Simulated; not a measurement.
A set of cells, compared by their band gap.

Cell A: PNO (I2₁2₁2₁), 6 atoms in the cell; this is a cell whose start was taken from, or built on, an entry of a structure database, and that this text hasn't matched to a measured one, k-point mesh 10×10×10 on the run's own vectors.
```yaml
crystal:
  lattice:
    - [4.53970, 0.00000, 0.00000]
    - [0.00000, 4.85269, 0.00000]
    - [-2.26985, -2.42634, 3.53616]
  atoms:
    - { symbol: P, position: [0.13925, 0.88925, 0.27850] }
    - { symbol: P, position: [0.36075, 0.61075, 0.72150] }
    - { symbol: N, position: [0.11163, 0.25000, 0.50000] }
    - { symbol: N, position: [0.38837, 0.75000, 0.50000] }
    - { symbol: O, position: [0.25000, 0.87170, 0.00000] }
    - { symbol: O, position: [0.75000, 0.62830, 0.00000] }
```

Cell B: PNO (P3₂), 9 atoms in the cell; this is a cell whose start was taken from, or built on, an entry of a structure database, and that this text hasn't matched to a measured one, k-point mesh 12×12×6 on the run's own vectors.
```yaml
crystal:
  lattice:
    - [4.78352, 0.00000, 0.00000]
    - [-2.39176, 4.14265, 0.00000]
    - [0.00000, 0.00000, 5.29112]
  atoms:
    - { symbol: P, position: [0.98590, 0.46160, 0.32797] }
    - { symbol: P, position: [0.53840, 0.52430, 0.99463] }
    - { symbol: P, position: [0.47570, 0.01410, 0.66130] }
    - { symbol: N, position: [0.38754, 0.26133, 0.78147] }
    - { symbol: N, position: [0.73867, 0.12621, 0.44813] }
    - { symbol: N, position: [0.87379, 0.61246, 0.11480] }
    - { symbol: O, position: [0.14478, 0.71969, 0.55724] }
    - { symbol: O, position: [0.28031, 0.42509, 0.22390] }
    - { symbol: O, position: [0.57491, 0.85522, 0.89057] }
```

All numbers come from an electronic-structure code, plane waves with PAW, the program's default PAW set, cutoff 500 eV. The structures are at rest with PBE; other levels are single points on them. Neutral cells; Fermi-Dirac smearing of at most 0.05 eV in the solids, energies taken to zero width. The lattices are those relaxed with PBE, so at other levels the solids can be strained. The structures are the rest points that the relaxations reached, not proven lowest. A dispersion term ran beside these levels; it doesn't touch the electrons. Gaps are highest filled to lowest empty Kohn-Sham level on the run's k-point mesh, states of defects and surfaces included; edges off the mesh make the true gap smaller, and under 0.08 eV counts as none; a gap is called direct where the least direct separation is within 0.02 eV of it.

Question: Predict the band gap (eV) of each cell with r2SCAN.

Answer: 
```csv
system,r2SCAN
A,5.63 (indirect)
B,5.75 (indirect)
```

With r2SCAN the value of B exceeds that of A by 0.12 eV.
